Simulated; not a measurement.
# Amorphous C: valence band and core levels, part 2 of 6

Wanted: XPS lines and valence band of amorphous C, from a random start taken through short hot and cool dynamics.

DFT, PBE, plane-wave PAW, default files, scalar-relativistic.

So far. Step 2 (Dynamics at 3500 K): Beyond half the shortest lattice vector, 3.1 Å, g(r) counts periodic images.

**3. Dynamics at 1925 K**

A short run with the thermostat set to 1925 K, starting from rest and too brief to equilibrate, lets it settle further; the cutoff and mesh are cut down, since only a plausible structure is wanted.

The input, input.yaml:

```yaml
crystal:
  lattice:
    - [6.1281413518, 0.0, 0.0]
    - [0.0, 6.1281413518, 0.0]
    - [0.0, 0.0, 6.1281413518]
  atoms:
    - { symbol: C, position: [0.5491518477, 1.0825182802, 0.1370491873] }
    - { symbol: C, position: [0.961688037, 0.5769816046, 0.2978555781] }
    - { symbol: C, position: [0.2398972365, 0.8988771195, 0.3578062201] }
    - { symbol: C, position: [0.4187952579, 0.8807448073, 0.2031480869] }
    - { symbol: C, position: [0.6480533729, 0.4263281619, 0.2603182378] }
    - { symbol: C, position: [0.2804096962, 0.1431203922, 0.7506934366] }
    - { symbol: C, position: [0.3532946285, 0.5615139865, 0.7939438737] }
    - { symbol: C, position: [0.4573818049, 0.2968211717, 0.8331233872] }
    - { symbol: C, position: [0.5859739075, -0.0322638801, 0.6448152053] }
    - { symbol: C, position: [0.9377020951, 0.7180340759, 0.72626011] }
    - { symbol: C, position: [0.1679146702, 0.6580880561, 0.317430593] }
    - { symbol: C, position: [0.1111016392, 0.5490557136, 0.7014877484] }
    - { symbol: C, position: [0.6490096329, -0.010738345, 0.870974925] }
    - { symbol: C, position: [0.5403075026, 0.4774896705, 0.681563246] }
    - { symbol: C, position: [0.9769826704, 0.9790709768, 0.3632076575] }
    - { symbol: C, position: [0.342739724, -0.0056545718, 0.5728758638] }
    - { symbol: C, position: [0.769963559, 1.0574232005, 0.112264112] }
    - { symbol: C, position: [0.8796454346, -0.0243079133, 0.7929088497] }
    - { symbol: C, position: [0.3343988685, 0.528170334, 0.2047349064] }
    - { symbol: C, position: [0.8717463022, 0.3913970908, 0.2656849407] }
    - { symbol: C, position: [0.8076735283, 0.8305896745, 0.238628275] }
    - { symbol: C, position: [0.420006318, 0.6888945866, 0.0816086943] }
    - { symbol: C, position: [0.5842689789, 0.7984192706, 0.3347523183] }
    - { symbol: C, position: [0.8358671641, 0.9599214101, 0.5523973291] }
    - { symbol: C, position: [0.5130568399, 0.5533304047, 0.3868998622] }
    - { symbol: C, position: [0.7648293996, 0.5316651855, -0.2608314779] }
    - { symbol: C, position: [0.4878363232, 0.3107639041, 0.1314663902] }
    - { symbol: C, position: [0.9536931, 0.3879757748, 0.7583981163] }
    - { symbol: C, position: [0.9292110904, 0.1767166977, 0.2514503798] }
    - { symbol: C, position: [1.0442758166, 0.1790899782, 0.7723053429] }
kpoints:
  mp_grid: { grid: [1, 1, 1] }
scf:
  occupations: { method: fermi_dirac, width: 0.1 }
  n_extra_bands: 21
hamiltonian:
  xc: pbe
  pseudopotentials: { kind: paw }
output:
  forces: true
basis:
  ecutwfc: 320
md:
  timestep: 1.5
  n_steps: 120
  ensemble: nvt_langevin
  temperature: 1925
  seed: 0
```

On the command line:

```sh
dft run input.yaml --threads 8 --pin off --max-ram 40960MiB --backend cuda --events-out ev --progress --plain --runs-dir out
```

Numbers of over 12 decimals in the logs are rounded to 6 here.

What it wrote:

```text
[...]
Crystal: 30 atoms, lattice volume = 230.137 Å³
Basis set: ecut = 320 eV, 2945 PW (Γ), exchange–correlation on 72×72×72 points (8 copies of the dense FFT grid, shifted against one another)
Bands: 81, of which v1, the nominal top of the filled ones, is band 60 counted from 1 (59 counted from 0)
Symmetry: 1 space group operations
k-points: 1
[...]
SCF iter   1: F=—  HF=-7483.360195 eV  |F-HF|=—  |Δ(HF+E_count)|=         —  Δρ=2.81e-2  dr2=2.91e0  ethr=1.77e-3  ⟨swp⟩=6.0  Hψ=367  notcnv=0  defer=3
[...]
SCF iter   2: F=—  HF=-7483.831995 eV  |F-HF|=—  |Δ(HF+E_count)|=   4.72e-1  Δρ=3.27e-2  dr2=6.58e0  ethr=1.77e-3  ⟨swp⟩=3.0  Hψ=164  notcnv=0  defer=8  recentre
[...]
SCF iter  12: F=-7482.847966 eV  HF=-7482.847966 eV  |F-HF|=2.13e-8  |Δ(HF+E_count)|=   4.12e-9  Δρ=2.89e-6  dr2=2.86e-8  ethr=2.50e-11  ⟨swp⟩=4.0  Hψ=252  notcnv=0
SCF 1 converged in 12 iterations: F = -7482.847966 eV  dr2 = 2.86e-8
[...]
md step     0: t =     0.00 fs  T =     0.0 K  F+E_penalty+E_count = -7482.84796599 eV  E_kin = 0.000000 eV  (12 SCF iters)
[...]
SCF 2 converged in 9 iterations: F = -7483.360089 eV  dr2 = 1.54e-8
[...]
md step     1: t =     1.50 fs  T =   185.6 K  F+E_penalty+E_count = -7483.36008886 eV  E_kin = 0.719689 eV  (9 SCF iters)
[...]
SCF 3 converged in 10 iterations: F = -7484.657833 eV  dr2 = 2.00e-8
[...]
md step     2: t =     3.00 fs  T =   556.3 K  F+E_penalty+E_count = -7484.65783320 eV  E_kin = 2.157194 eV  (10 SCF iters)
[... from here on, the SCF cycles and remarks between the steps are left out ...]
md step     3: t =     4.50 fs  T =  1001.6 K  F+E_penalty+E_count = -7486.27752511 eV  E_kin = 3.884054 eV  (11 SCF iters)
md step     6: t =     9.00 fs  T =  1865.6 K  F+E_penalty+E_count = -7489.50472409 eV  E_kin = 7.234395 eV  (9 SCF iters)
md step     9: t =    13.50 fs  T =  1966.7 K  F+E_penalty+E_count = -7489.54370295 eV  E_kin = 7.626448 eV  (8 SCF iters)
md step    12: t =    18.00 fs  T =  1676.3 K  F+E_penalty+E_count = -7488.58917245 eV  E_kin = 6.500471 eV  (8 SCF iters)
md step    15: t =    22.50 fs  T =  1712.6 K  F+E_penalty+E_count = -7488.52873593 eV  E_kin = 6.641215 eV  (8 SCF iters)
md step    18: t =    27.00 fs  T =  1782.0 K  F+E_penalty+E_count = -7489.13329710 eV  E_kin = 6.910134 eV  (7 SCF iters)
md step    21: t =    31.50 fs  T =  2175.2 K  F+E_penalty+E_count = -7490.71509424 eV  E_kin = 8.435033 eV  (7 SCF iters)
md step    24: t =    36.00 fs  T =  2082.7 K  F+E_penalty+E_count = -7491.00070895 eV  E_kin = 8.076453 eV  (7 SCF iters)
md step    26: t =    39.00 fs  T =  1886.1 K  F+E_penalty+E_count = -7489.99535172 eV  E_kin = 7.313874 eV  (7 SCF iters)
md step    27: t =    40.50 fs  T =  1871.2 K  F+E_penalty+E_count = -7489.80081450 eV  E_kin = 7.256200 eV  (7 SCF iters)
md step    28: t =    42.00 fs  T =  1882.7 K  F+E_penalty+E_count = -7489.72098849 eV  E_kin = 7.300697 eV  (7 SCF iters)
md step    29: t =    43.50 fs  T =  1820.2 K  F+E_penalty+E_count = -7489.67901609 eV  E_kin = 7.058512 eV  (7 SCF iters)
md step    30: t =    45.00 fs  T =  1684.2 K  F+E_penalty+E_count = -7489.75025936 eV  E_kin = 6.530945 eV  (9 SCF iters)
md step    31: t =    46.50 fs  T =  1870.2 K  F+E_penalty+E_count = -7489.93487580 eV  E_kin = 7.252123 eV  (7 SCF iters)
md step    32: t =    48.00 fs  T =  1831.2 K  F+E_penalty+E_count = -7490.04925751 eV  E_kin = 7.101018 eV  (7 SCF iters)
md step    33: t =    49.50 fs  T =  1884.7 K  F+E_penalty+E_count = -7490.08844966 eV  E_kin = 7.308327 eV  (8 SCF iters)
md step    34: t =    51.00 fs  T =  1903.4 K  F+E_penalty+E_count = -7490.11734644 eV  E_kin = 7.380917 eV  (8 SCF iters)
md step    35: t =    52.50 fs  T =  1922.4 K  F+E_penalty+E_count = -7490.10992242 eV  E_kin = 7.454636 eV  (7 SCF iters)
md step    36: t =    54.00 fs  T =  1939.5 K  F+E_penalty+E_count = -7490.12750113 eV  E_kin = 7.521039 eV  (7 SCF iters)
md step    37: t =    55.50 fs  T =  1892.9 K  F+E_penalty+E_count = -7490.16519398 eV  E_kin = 7.340457 eV  (8 SCF iters)
md step    38: t =    57.00 fs  T =  2001.1 K  F+E_penalty+E_count = -7490.06870192 eV  E_kin = 7.760058 eV  (7 SCF iters)
md step    39: t =    58.50 fs  T =  1856.3 K  F+E_penalty+E_count = -7489.66868060 eV  E_kin = 7.198520 eV  (8 SCF iters)
md step    40: t =    60.00 fs  T =  1877.1 K  F+E_penalty+E_count = -7489.11429695 eV  E_kin = 7.278900 eV  (10 SCF iters)
md step    41: t =    61.50 fs  T =  1839.2 K  F+E_penalty+E_count = -7488.69929407 eV  E_kin = 7.132205 eV  (7 SCF iters)
md step    42: t =    63.00 fs  T =  1923.7 K  F+E_penalty+E_count = -7488.66397629 eV  E_kin = 7.459806 eV  (8 SCF iters)
md step    43: t =    64.50 fs  T =  2007.1 K  F+E_penalty+E_count = -7488.97827568 eV  E_kin = 7.783003 eV  (8 SCF iters)
md step    44: t =    66.00 fs  T =  2141.2 K  F+E_penalty+E_count = -7489.47636206 eV  E_kin = 8.303248 eV  (9 SCF iters)
md step    45: t =    67.50 fs  T =  2226.3 K  F+E_penalty+E_count = -7489.95854869 eV  E_kin = 8.633015 eV  (8 SCF iters)
md step    46: t =    69.00 fs  T =  2220.9 K  F+E_penalty+E_count = -7490.22937023 eV  E_kin = 8.612155 eV  (8 SCF iters)
md step    47: t =    70.50 fs  T =  2303.4 K  F+E_penalty+E_count = -7490.21782804 eV  E_kin = 8.932209 eV  (8 SCF iters)
md step    48: t =    72.00 fs  T =  2279.7 K  F+E_penalty+E_count = -7489.84516422 eV  E_kin = 8.840177 eV  (8 SCF iters)
md step    49: t =    73.50 fs  T =  2115.2 K  F+E_penalty+E_count = -7489.12429302 eV  E_kin = 8.202502 eV  (8 SCF iters)
md step    50: t =    75.00 fs  T =  2048.5 K  F+E_penalty+E_count = -7488.35476296 eV  E_kin = 7.943748 eV  (8 SCF iters)
[...]
SCF iter   1: F=—  HF=-7487.825111 eV  |F-HF|=—  |Δ(HF+E_count)|=         —  Δρ=2.43e-3  dr2=1.46e-2  ethr=5.50e-5  ⟨swp⟩=5.0  Hψ=257  notcnv=0  defer=4
[...]
SCF iter   7: F=-7487.822146 eV  HF=-7487.822146 eV  |F-HF|=9.91e-11  |Δ(HF+E_count)|=   1.02e-8  Δρ=1.33e-6  dr2=5.27e-9  ethr=2.50e-11  ⟨swp⟩=4.0  Hψ=251  notcnv=0
SCF 52 converged in 7 iterations: F = -7487.822146 eV  dr2 = 5.27e-9
md step    51: t =    76.50 fs  T =  1919.3 K  F+E_penalty+E_count = -7487.82214633 eV  E_kin = 7.442767 eV  (7 SCF iters)
[...]
SCF iter   1: F=—  HF=-7487.685548 eV  |F-HF|=—  |Δ(HF+E_count)|=         —  Δρ=1.92e-3  dr2=7.02e-3  ethr=1.21e-4  ⟨swp⟩=3.0  Hψ=196  notcnv=0  defer=10
[...]
```

It took 15 s on 1 × NVIDIA GB200 with 8 threads of Arm Neoverse V2, shared host; peak memory 0.98 GiB; 27 s of CPU time.

Rows from the run:

| time (fs) | T (K) | potential (meV/atom) |
| --- | --- | --- |
| 0.0 | 0 | 0.0 |
| 12.0 | 2128 | -227.7 |
| 24.0 | 1749 | -196.5 |
| 36.0 | 2083 | -271.8 |
| 48.0 | 1831 | -240.0 |
| 60.0 | 1877 | -208.9 |
| 72.0 | 2280 | -233.2 |
| 84.0 | 2389 | -209.4 |
| 96.0 | 2580 | -282.8 |
| 108.0 | 2370 | -266.8 |
| 120.0 | 1945 | -235.5 |
| 132.0 | 2152 | -310.8 |
| 144.0 | 2378 | -386.8 |
| 156.0 | 1895 | -348.1 |
| 168.0 | 2089 | -403.1 |
| 180.0 | 1670 | -334.8 |

Mean square displacement at the end: C 0.52 Å².

Positions (Å) and forces (eV/Å) at 180.0 fs:

```xyz
30
Lattice="6.128 0.000 0.000 0.000 6.128 0.000 0.000 0.000 6.128" Properties=species:S:1:pos:R:3:forces:R:3 pbc="T T T"
C     3.732    6.632    0.058   -1.403   -2.770    2.203
C     6.277    3.712    1.294    2.645    1.004    2.929
C     2.034    5.899    1.949   -0.154   -1.533   -0.850
C     2.699    5.701    0.757    0.647    0.657   -2.176
C     4.927    2.956   -0.251   -2.243   -2.218    0.339
C     1.925    1.566    3.649    4.604   -0.473   -0.906
C     2.326    3.779    4.829    2.498    0.165    0.009
C     2.825    2.337    4.495   -1.159    3.592    0.917
C     3.947    0.250    3.380   -0.052   -0.420   -1.616
C     5.836    5.080    4.300    1.916   -2.904   -2.455
C     1.334    4.239    2.385    2.357   -0.602   -1.033
C     1.077    4.152    4.021    0.079   -1.849   -2.353
C     4.340    0.474    4.696   -1.626    2.264   -0.064
C     3.761    3.427    3.742    0.174   -0.525    4.527
C     6.248    6.929    2.418   -1.891   -4.703    3.351
C     2.635    0.698    2.845    2.458   -3.139    1.910
C     5.206    6.180    0.496    0.438   -0.408   -1.286
C     5.649    0.135    5.045   -0.360   -2.507    3.665
C     2.593    3.480    1.767   -7.760    3.570   -2.833
C     6.024    2.414    0.608    0.034    3.371    2.927
C     5.177    4.930    1.402    2.170   -2.431   -2.453
C     2.933    4.295    0.397   -4.784   -1.587   -2.069
C     4.238    3.854    0.741    1.333    0.340    3.047
C     5.343    5.667    2.876   -1.500    0.859   -0.719
C     3.680    3.149    2.341    3.249    0.986   -2.057
C     5.150    3.617   -1.612   -2.499   -1.109   -2.643
C     3.708    1.714   -0.669    2.725    1.758    0.585
C     6.256    2.878    3.823    0.327    2.892    1.239
C     5.919    1.034    1.217   -0.344    5.206   -5.562
C     6.794    1.750    3.252   -1.881    2.514    3.427
```

From the last frames. Pair distribution g(r), C–C against r; read off at these points:

r (Å), pair distribution g(r), C–C and a bar:
```
     0.03       0.00 
     0.19       0.00 
     0.29       0.00 
     0.46       0.00 
     0.62       0.00 
     0.78       0.00 
     0.88       0.00 
     1.05       0.00 
     1.21       0.00 
     1.37       1.52 ################
     1.47       2.92 ##############################
     1.64       1.84 ###################
     1.80       0.47 #####
     1.90       0.05 #
     2.06       0.07 #
     2.23       0.52 #####
     2.39       1.12 ###########
     2.49       1.86 ###################
     2.65       1.20 ############
     2.76       1.42 ###############
     2.82       1.27 #############
     2.92       1.01 ##########
     3.08       0.70 #######
     3.24       0.87 #########
     3.40       0.86 #########
     3.51       1.05 ###########
     3.67       1.11 ###########
     3.83       1.19 ############
     3.99       0.99 ##########
     4.10       1.06 ###########
     4.26       1.01 ##########
```

Beyond half the shortest lattice vector, 3.1 Å, g(r) counts periodic images.

This step gave:

* free energy: -7492.8925 eV
* energy at zero smearing: -7492.7759 eV
* smearing term TS: 0.2332 eV
* Fermi energy: 8.760 eV
* gap by band count: 0.2030 eV

(Part 2 of 6 ends here.)

[Logs are printed without paths, hosts, clocks, repeated set-up lines and the standing remarks that a program may print on its own settings, such as how far it seeks lower states.]

[Hosts, paths, dates, database ids (printed as entryN), source tags and the programs' standing remarks are cut or masked in the printed files.]

[Maps of the electrostatic potential energy from the program leave out the sawtooth potential of an applied field or a dipole correction, so their vacuum need not be flat; work functions include it.]
